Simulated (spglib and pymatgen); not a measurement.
```yaml
crystal:
  lattice:
    - [-1.90966, 1.90966, 4.44352]
    - [1.90966, -1.90966, 4.44352]
    - [1.90966, 1.90966, -4.44352]
  atoms:
    - { symbol: Li, position: [0.25000, 0.75000, 0.50000] }
    - { symbol: Mg, position: [0.75000, 0.25000, 0.50000] }
    - { symbol: B, position: [0.50000, 0.50000, 0.00000] }
    - { symbol: N, position: [0.65126, 0.65126, 0.00000] }
    - { symbol: N, position: [0.34874, 0.34874, 0.00000] }
```

Problem. Convert this structure to an XYZ file.

Solution. 
```xyz
5
Lattice="-1.9097 1.9097 4.4435 1.9097 -1.9097 4.4435 1.9097 1.9097 -4.4435" Properties=species:S:1:pos:R:3 pbc="T T T"
Li     1.9097     0.0000     2.2218
Mg     0.0000     1.9097     2.2218
B      0.0000     0.0000     4.4435
N      0.0000     0.0000     5.7878
N      0.0000     0.0000     3.0993
```

Coordinates from mp-1222299 of the Materials Project (computed, not measured). Worked out with spglib and pymatgen to 0.01 Å.
